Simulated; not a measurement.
**5-layer 2H-HfCl2 (2H stacking) in a perpendicular field**

Wanted: the out-of-plane response of the 5-layer 2H-HfCl2 (2H stacking). A positive field points along +c.

Program: an electronic-structure code. Level of theory: plane-wave DFT, PBE-D3(BJ), built-in PAW. Results are calculated unless marked as measured.

This is a report of a sequence of runs, with most program output left out.

## 1. Starting point

The cell holds 15 atoms: 10 Cl and 5 Hf. Cell: a = 3.561 Å, b = 3.561 Å, c = 90.842 Å, α = 90.0°, β = 90.0°, γ = 120.0°. Regions: layer 1: 2H-HfCl2, 3 atoms (2 Cl and 1 Hf); layer 2: 2H-HfCl2, 3 atoms (2 Cl and 1 Hf); layer 3: 2H-HfCl2, 3 atoms (2 Cl and 1 Hf); layer 4: 2H-HfCl2, 3 atoms (2 Cl and 1 Hf); layer 5: 2H-HfCl2, 3 atoms (2 Cl and 1 Hf). Vacuum lies along c.

## 2. Relaxation

The starting cell is a guess, so the in-plane lattice and the atoms are relaxed first, with the slab cut off from its images along the normal.

Input file input.yaml:

```yaml
crystal:
  lattice:
    - [3.5607, 0.0, 0.0]
    - [-1.78035, 3.0836566553, 0.0]
    - [0.0, 0.0, 90.8422673026]
  atoms:
    - { symbol: Cl, position: [0.3333333333, 0.6666666667, 0.3351963893] }
    - { symbol: Hf, position: [0.0, 0.0, 0.3545070779] }
    - { symbol: Cl, position: [0.3333333333, 0.6666666667, 0.3738177664] }
    - { symbol: Cl, position: [0.0, 0.0, 0.4079428504] }
    - { symbol: Hf, position: [0.3333333333, 0.6666666667, 0.427253539] }
    - { symbol: Cl, position: [0.0, 0.0, 0.4465642275] }
    - { symbol: Cl, position: [0.3333333333, 0.6666666667, 0.4806893115] }
    - { symbol: Hf, position: [0.0, 0.0, 0.5] }
    - { symbol: Cl, position: [0.3333333333, 0.6666666667, 0.5193106885] }
    - { symbol: Cl, position: [0.0, 0.0, 0.5534357725] }
    - { symbol: Hf, position: [0.3333333333, 0.6666666667, 0.572746461] }
    - { symbol: Cl, position: [0.0, 0.0, 0.5920571496] }
    - { symbol: Cl, position: [0.3333333333, 0.6666666667, 0.6261822336] }
    - { symbol: Hf, position: [0.0, 0.0, 0.6454929221] }
    - { symbol: Cl, position: [0.3333333333, 0.6666666667, 0.6648036107] }
  periodic: [true, true, false]
kpoints:
  mp_grid: { grid: [12, 12, 1] }
hamiltonian:
  xc: pbe
  dispersion: d3bj
scf:
  occupations: { method: fermi_dirac, width: 0.05 }
  convergence: { dr2_threshold: 1.0e-09 }
relax:
  f_tol: 0.004
  max_steps: 90
  cell: {}
output:
  write_potential: true
  write_density: true
  volumetric_format: npy
```

Started as:

```
> dft run input.yaml --threads 4 --pin off --max-ram 16384MiB --backend cpu --events-out ev --progress --plain --runs-dir out
```

The job ended after 13 min (4 threads of Arm Neoverse V2, shared host; peak memory 3.2 GiB).

Step by step:

| step | energy less that of the first step (eV) | largest force component (eV/Å) | volume (Å³) |
| --- | --- | --- | --- |
| 1 | 0.0000 | 0.8121 | 997.45 |
| 2 | -1.9248 | 0.2383 | 902.65 |
| 3 | -1.9735 | 0.3055 | 835.62 |
| 4 | -2.1127 | 0.0397 | 866.35 |
| 5 | -2.1160 | 0.0081 | 864.64 |
| 6 | -2.1170 | 0.0108 | 864.34 |
| 7 | -2.1173 | 0.0048 | 864.45 |
| 8 | -2.1173 | 0.0015 | 865.25 |
| 9 | -2.1173 | 0.0010 | 864.96 |
| 10* | -2.1135 | 0.0012 | 864.96 |

Relaxation steps marked * repeat the geometry before them on a plane-wave basis chosen anew for their cell, so energy and pressure can jump there.

Forces are held to the 12 operations that the run works with; a distortion that breaks them can't arise in this run.

| cell as run | before | after | change |
| --- | --- | --- | --- |
| a (Å) | 3.561 | 3.316 | -6.9 % |
| b (Å) | 3.561 | 3.316 | -6.9 % |

The atoms that moved most (Å, along periodic axes as changes of fractional coordinates times the final cell, across vacuum about the mean position):

| atom | dx | dy | dz | length |
| --- | --- | --- | --- | --- |
| Cl1 | 0.000 | 0.000 | 0.204 | 0.204 |
| Cl15 | 0.000 | 0.000 | -0.204 | 0.204 |
| Hf14 | 0.000 | 0.000 | -0.185 | 0.185 |
| Hf2 | 0.000 | 0.000 | 0.185 | 0.185 |
| Cl3 | 0.000 | 0.000 | 0.162 | 0.162 |
| Cl13 | 0.000 | 0.000 | -0.162 | 0.162 |
| Cl12 | 0.000 | 0.000 | -0.122 | 0.122 |
| Cl4 | 0.000 | 0.000 | 0.122 | 0.122 |

Final coordinates:

```cif
data_structure
_symmetry_space_group_name_H-M 'P 1'
_symmetry_Int_Tables_number 1
_cell_length_a 3.3158
_cell_length_b 3.3158
_cell_length_c 90.8423
_cell_angle_alpha 90.000
_cell_angle_beta 90.000
_cell_angle_gamma 120.000
_cell_volume 864.96
loop_
_atom_site_label
_atom_site_type_symbol
_atom_site_fract_x
_atom_site_fract_y
_atom_site_fract_z
_atom_site_occupancy
Cl1 Cl 0.33333 0.66667 0.33744 1
Hf2 Hf 0.00000 0.00000 0.35655 1
Cl3 Cl 0.33333 0.66667 0.37560 1
Cl4 Cl 0.00000 0.00000 0.40929 1
Hf5 Hf 0.33333 0.66667 0.42833 1
Cl6 Cl 0.00000 0.00000 0.44737 1
Cl7 Cl 0.33333 0.66667 0.48096 1
Hf8 Hf 0.00000 0.00000 0.50000 1
Cl9 Cl 0.33333 0.66667 0.51904 1
Cl10 Cl 0.00000 0.00000 0.55263 1
Hf11 Hf 0.33333 0.66667 0.57167 1
Cl12 Cl 0.00000 0.00000 0.59071 1
Cl13 Cl 0.33333 0.66667 0.62440 1
Hf14 Hf 0.00000 0.00000 0.64345 1
Cl15 Cl 0.33333 0.66667 0.66256 1
```

The lattice constant a goes from 3.561 to 3.316 Å.

## 3. Atoms held, field 0, start network

A sawtooth potential applies the field, turning back in the middle of the vacuum. With the dipole correction the typed value is the field outside the slab. The induced dipole is small, so the SCF threshold is tight.

The cell differs from the one that the last finished run ended in (c 90.842 → 47.535 Å).

Input file input.yaml:

```yaml
crystal:
  lattice:
    - [3.3158070793, 0.0, 0.0]
    - [-1.6579035397, 2.8715731647, 0.0]
    - [0.0, 0.0, 47.5348908939]
  atoms:
    - { symbol: Cl, position: [0.3333333333, 0.6666666667, 0.1893346094] }
    - { symbol: Hf, position: [0.0, 0.0, 0.2258531146] }
    - { symbol: Cl, position: [0.3333333333, 0.6666666667, 0.2622719134] }
    - { symbol: Cl, position: [0.0, 0.0, 0.3266422884] }
    - { symbol: Hf, position: [0.3333333333, 0.6666666667, 0.363028743] }
    - { symbol: Cl, position: [0.0, 0.0, 0.3994123772] }
    - { symbol: Cl, position: [0.3333333333, 0.6666666667, 0.4636175848] }
    - { symbol: Hf, position: [0.0, 0.0, 0.5] }
    - { symbol: Cl, position: [0.3333333333, 0.6666666667, 0.5363824152] }
    - { symbol: Cl, position: [0.0, 0.0, 0.6005876228] }
    - { symbol: Hf, position: [0.3333333333, 0.6666666667, 0.636971257] }
    - { symbol: Cl, position: [0.0, 0.0, 0.6733577116] }
    - { symbol: Cl, position: [0.3333333333, 0.6666666667, 0.7377280866] }
    - { symbol: Hf, position: [0.0, 0.0, 0.7741468854] }
    - { symbol: Cl, position: [0.3333333333, 0.6666666667, 0.8106653906] }
kpoints:
  mp_grid: { grid: [18, 18, 1] }
  band_path:
    path: [[0, 0, 0], [0.5, 0, 0], [0.33333333, 0.33333333, 0], [0, 0, 0]]
    npoints: 16
hamiltonian:
  xc: pbe
  dispersion: d3bj
scf:
  occupations: { method: fermi_dirac, width: 0.02585 }
  convergence: { dr2_threshold: 1.0e-10 }
efield:
  axis: 3
  dipole_correction: true
  ramp_position: 0.97
  ramp_width: 0.06
  amplitude: 0
output:
  dos: { projected: true, e_range: [-6, 5] }
  write_potential: true
  write_density: true
  volumetric_format: npy
  elf: true
```

Elapsed: 2.2 min, on 4 threads; peak memory 2.9 GiB.

Numbers from this step:

```
dipole along the normal            : 1.09e-6 e·Å
gap along the path                 : 0.7614 eV
smallest direct gap along the path : 1.661 eV
ionisation energy, upper face      : 3.666 eV
electron affinity, upper face      : 2.905 eV
gap, the smaller of path and mesh  : 0.7614 eV
```

Running mean over a fixed 2.5 Å (it still follows the layers) of the planar mean; the ramp of the sawtooth is left out. The electron's electrostatic potential energy less the Fermi level by z:

```csv
z (Å),electron's electrostatic potential energy less the Fermi level (eV)
4,3.29
6,3.27
8,-1.33
10,-10.0
12,-8.29
14,-0.612
16,-8.33
18,-10.0
20,-1.71
22,-5.44
24,-9.62
26,-3.53
28,-3.38
30,-9.68
32,-5.69
34,-1.50
36,-9.96
38,-8.60
40,1.06
42,3.29
```

The density of states has structure finer than the step of the table below, so its rows give means over 0.25 eV, whole bins alone (the curve runs from -6 to 1.69 eV). Peaks (eV: height): -5.970: 35.4, -5.120: 25.7, -1.310: 26.0, 0.780: 9.44.

Density of states against energy, zero at the Fermi level of the run, which the smearing sets inside the gap; means over each step:

| energy (eV) | density of states (states/eV a cell) |
| --- | --- |
| -5.75 | 25.1 |
| -5.50 | 18.9 |
| -5.25 | 22.7 |
| -5.00 | 10.4 |
| -4.75 | 0.644 |
| -4.50 | 0 |
| -4.25 | 0 |
| -4.00 | 0 |
| -3.75 | 0 |
| -3.50 | 0 |
| -3.25 | 0 |
| -3.00 | 0 |
| -2.75 | 0 |
| -2.50 | 0 |
| -2.25 | 0 |
| -2.00 | 0 |
| -1.75 | 4.85 |
| -1.50 | 12.2 |
| -1.25 | 14.8 |
| -1.00 | 4.13 |
| -0.75 | 2.38 |
| -0.50 | 1.27 |
| -0.25 | 0.00109 |
| 0.00 | 0 |
| 0.25 | 0 |
| 0.50 | 3.10 |
| 0.75 | 7.00 |
| 1.00 | 6.33 |
| 1.25 | 6.06 |
| 1.50 | 6.12 |

Projected DOS per atom over height of the atomic layer and energy from the Fermi level. Layers: Cl Hf Cl Cl Hf Cl Cl Hf Cl Cl Hf Cl Cl Hf Cl from below.

Ten even steps from '_' (0.00 states/eV) to '@' (2.64 states/eV), each cell a mean:
```
__--____--____==____--____--__
__--____--____--____--____--__
__--____--____--____--____--__
__..____..____..____..____..__
______________________________
______________________________
__..____..____..____..____..__
__::____::____::____::____::__
__%%____%%____%%____%%____%%__
__++____++____++____++____++__
______________________________
______________________________
______________________________
______________________________
______________________________
______________________________
______________________________
______________________________
______________________________
**..****..****..****..****..**
**__****..****..****..****__**
@@..@@@@::@@@@::@@@@::@@@@..@@
```
Columns: height of the atomic layer (Å) from 9 to 38.5 (not evenly spaced); rows upwards: energy from the Fermi level (eV) from -5.96 to 1.69.

The electronic bands at the labelled points (eV, zero at the Fermi level of the run, which the smearing sets inside the gap):

| point | band 97 | band 98 | band 99 | band 100 | band 101 | band 102 | band 103 | band 104 |
| --- | --- | --- | --- | --- | --- | --- | --- | --- |
| Γ | -1.40 | -1.25 | -1.09 | -0.99 | 0.92 | 0.92 | 0.93 | 0.93 |
| halfway | -1.48 | -1.45 | -1.42 | -1.39 | 0.72 | 0.80 | 0.92 | 1.07 |
| M | -1.81 | -1.75 | -1.70 | -1.66 | 1.88 | 1.95 | 2.05 | 2.19 |
| halfway | -1.21 | -1.16 | -1.11 | -1.08 | 2.03 | 2.10 | 2.19 | 2.29 |
| K | -0.44 | -0.42 | -0.39 | -0.38 | 1.65 | 1.78 | 1.96 | 2.15 |
| halfway | -1.35 | -1.32 | -1.29 | -1.27 | 0.48 | 0.57 | 0.71 | 0.87 |
| Γ | -1.40 | -1.25 | -1.09 | -0.99 | 0.92 | 0.92 | 0.93 | 0.93 |

Valence density in the ca plane at fractional y = 0.667, with atoms of Cl and Hf within 0.2 Å of it. It is the smooth field of the valence electrons, not physical close to the nuclei.

Ten steps, logarithmic in the rise over the least value, from '0' (0 e/Å³) to '9' (27 e/Å³), each cell a mean:
```
00000000000000000000011222111000000012211111
00000000000000000000001232100000000012221111
00000000000000000001111122111110000011211111
00000000000000000123321111122332000001111354
00000000000000000234432111134443100000013688
00000000000000000243243101134233200000014899
00000000000000000233342111134343100000014799
00000000000000000133332111123432100000112566
00000000000000000012221111112221000011111222
```
Columns run along c (16.0 Å, from fractional 0.04 to 0.38 of the cell), rows up along a (3.3 Å). Atoms in or near the plane, at fractional coordinates: Cl at (0.19, 0.33), Cl at (0.26, 0.33), Hf at (0.36, 0.33).

ELF in the ca plane at fractional y = 0.667, with atoms of Cl and Hf within 0.2 Å of it. It is the smooth field of the valence electrons, not physical close to the nuclei.

Ten even steps from '0' (0.00) to '9' (0.89), each cell a mean:
```
00000000000000000122220133112321001578874222
00000000000000000001110243101110001688874233
00000000000000001356641122125664200478862122
00000000000000025799985211269998610135531355
00000000000000147998898311489899830001113798
00000000000000258996488412687479950000116999
00000000000000248997688411588689940001115899
00000000000000136899997211389999720023312587
00000000000000013678873122147887400357741133
```
Columns run along c (16.0 Å, from fractional 0.04 to 0.38 of the cell), rows up along a (3.3 Å). Atoms in or near the plane, at fractional coordinates: Cl at (0.19, 0.33), Cl at (0.26, 0.33), Hf at (0.36, 0.33).

Electrostatic potential energy in the ca plane at fractional y = 0.667, with atoms of Cl and Hf within 0.2 Å of it. With pseudopotentials it is smooth inside the atoms' cores, unlike the true potential.

Ten even steps from '0' (-39 eV) to '9' (11 eV), each cell a mean:
```
99999999999999999999998766789999999998888888
99999999999999999999998766789999999988889989
99999999999999999999988777788999999998888877
99999999999999999986578888887568999999987544
99999999999999999841037888862015999999985211
99999999999999999720006899850003899999974111
99999999999999999820017899850004899999974111
99999999999999999963258888874247999999986312
99999999999999999998888877888889999999888766
```
Columns run along c (16.0 Å, from fractional 0.04 to 0.38 of the cell; values clipped at the 3rd and 97th percentile), rows up along a (3.3 Å). Atoms in or near the plane, at fractional coordinates: Cl at (0.19, 0.33), Cl at (0.26, 0.33), Hf at (0.36, 0.33).

The gap is 0.76 eV, with the valence edge 3.67 eV and the conduction edge 2.90 eV under the upper vacuum level. Spin-orbit coupling, left out in this run, matters for the bands of elements this heavy.

## 4. Single point, field 0.1 V/Å

input.yaml, as its differences from that of step 3:

```diff
@@ -37,5 +37,4 @@
   ramp_width: 0.06
-  amplitude: 0
+  amplitude: 0.1
 output:
-  dos: { projected: true, e_range: [-6, 5] }
   write_potential: true
@@ -43,2 +42 @@
   volumetric_format: npy
-  elf: true
```

The job ended after 2.4 min (4 threads; peak memory 2.8 GiB).

The dipole is 0.130 e·Å, and the gap 0.281 eV.

## 5. Single point, field -0.1 V/Å

input.yaml, as its differences from that of step 4:

```diff
@@ -37,3 +37,3 @@
   ramp_width: 0.06
-  amplitude: 0.1
+  amplitude: -0.1
 output:
```

Elapsed: 2.3 min, on 4 threads; peak memory 2.8 GiB.

The dipole is -0.130 e·Å, and the gap 0.281 eV.

## 6. Single point, field 0.2 V/Å

input.yaml, as its differences from that of step 5:

```diff
@@ -37,3 +37,3 @@
   ramp_width: 0.06
-  amplitude: -0.1
+  amplitude: 0.2
 output:
```

Wall time 2.5 min (4 threads); peak memory 2.8 GiB; 9.8 min of CPU time.

The dipole is 0.282 e·Å, and the gap 0.082 eV.

## 7. Atoms held, field 0.3 V/Å

input.yaml, as its differences from that of step 6:

```diff
@@ -37,3 +37,3 @@
   ramp_width: 0.06
-  amplitude: 0.2
+  amplitude: 0.3
 output:
```

It took 2.7 min on 4 threads; peak memory 2.8 GiB; 11 min of CPU time.

The dipole is 0.442 e·Å.

## 8. Response, atoms held

This step: plane-wave DFT, PBE-D3(BJ), built-in PAW; response to a field along the normal, atoms held.

The dipoles give the slope, and the difference of two potentials shows where the field is screened.

This step gave:

| Property | Result |
| --- | --- |
| equivalent conductor thickness p/(ε₀AE) | 24.62 Å |
| distance between the outer atoms | 29.53 Å |

The dipole of the cell by applied field:

```csv
applied field (V/Å),dipole of the cell (e·Å)
-0.100,-0.130
0.000,1.1e-6
0.100,0.130
0.200,0.282
0.300,0.442
```

Local field over the applied field, running mean. From the potentials at -0.1 and 0.1 V/Å; running mean over 2.8 Å. Table of local field over applied field by z:

z (Å), local field over applied field and a bar from the least value:
```
        6      0.973 #############################
        8      0.545 ###############
       10      0.125 
       12      0.162 ##
       14      0.424 ###########
       16      0.161 ##
       18      0.119 
       20      0.399 ##########
       22      0.249 #####
       24      0.112 
       26      0.332 ########
       28      0.339 ########
       30      0.113 
       32      0.241 ####
       34      0.406 ##########
       36      0.123 
       38      0.163 ##
       40      0.691 ####################
       42      0.990 ##############################
```

The induced electron density oscillates, so the rows of the table below give means over windows of 2 Å about each position, cut where the curve ends. Its first 14 maxima inside the range that stand out by 2 % of the span (Å: e/Å³ per V/Å): 8.2: 0.00367, 10.4: 7.4e-4, 11.7: 8.0e-4, 14.7: 0.00311, 16.9: 6.3e-4, 18.3: 7.9e-4, 21.2: 0.00311, 23.5: 6.1e-4, 24.7: 7.5e-4, 27.8: 0.00312, 30.0: 5.9e-4, 31.2: 7.8e-4, 34.2: 0.00298, 36.4: 5.9e-4. Its first 14 minima: 9.8: -9.2e-4, 11.1: -5.9e-4, 13.2: -0.00312, 16.3: -7.8e-4, 17.5: -5.9e-4, 19.8: -0.00312, 22.7: -7.6e-4, 24.1: -6.1e-4, 26.3: -0.00311, 29.3: -7.9e-4, 30.6: -6.3e-4, 32.8: -0.00311, 35.8: -8.0e-4, 37.1: -7.4e-4.

Electrons, planar mean, per unit field. The induced electron density by z; means over each step:

z (Å), induced electron density (e/Å³ per V/Å) and a bar from the least value:
```
        6    0.00018 ###############
        8    0.00224 ##############################
       10    0.00001 ##############
       12   -0.00047 ###########
       14    0.00003 ##############
       16    0.00045 #################
       18    0.00000 ##############
       20   -0.00118 ######
       22    0.00113 ######################
       24    0.00013 ###############
       26   -0.00158 ###
       28    0.00159 #########################
       30   -0.00015 #############
       32   -0.00106 ######
       34    0.00108 ######################
       36    0.00002 ##############
       38   -0.00042 ###########
       40   -0.00195 
       42   -0.00008 #############
```

The smaller of the gaps on the path and on the k-mesh, counted as 0 under 0.03 eV. The gap by applied field:

```csv
applied field (V/Å),gap (eV)
-0.100,0.281
0.000,0.761
0.100,0.281
0.200,0.0822
0.300,0
```

By hand: between -0.1 and 0.1 V/Å the dipole changes by 0.2591 e·Å, a slope of 1.295 e·Å²/V. A perfect conductor of thickness t has p = ε₀AEt, so t = 180.95 × 1.295 / 9.522 = 24.62 Å (e/ε₀ = 180.95 V·Å, A in Å²).

The induced dipole is that of a conductor 24.62 Å thick.

## 9. Outcome

| Item | Value |
| --- | --- |
| gap without field | 0.761 eV |
| ionisation energy, upper face | 3.67 eV |
| electron affinity, upper face | 2.90 eV |
| equivalent conductor thickness, atoms held | 24.6 Å |

The induced dipole equals that of a perfect conductor 24.62 Å thick, while the outer atoms lie 29.53 Å apart; an out-of-plane ε follows only once a thickness t is chosen, by 1 − 1/ε = 24.62 Å / t. The gap of 0.76 eV is closed at 0.3 V/Å. With the field reversed the gap is 0.28 eV at -0.1 V/Å. Semilocal functionals give gaps that are too small, and excitons are not included. Spin-orbit coupling is left out, which matters for the bands of elements this heavy.

[Logs are printed without paths, hosts, clocks, repeated set-up lines and the standing remarks that a program may print on its own settings, such as how far it seeks lower states.]

[Hosts, paths, dates, database ids (printed as entryN), source tags and the programs' standing remarks are cut or masked in the printed files.]

[Maps of the electrostatic potential energy from the program leave out the sawtooth potential of an applied field or a dipole correction, so their vacuum need not be flat; planar profiles and work functions include it.]
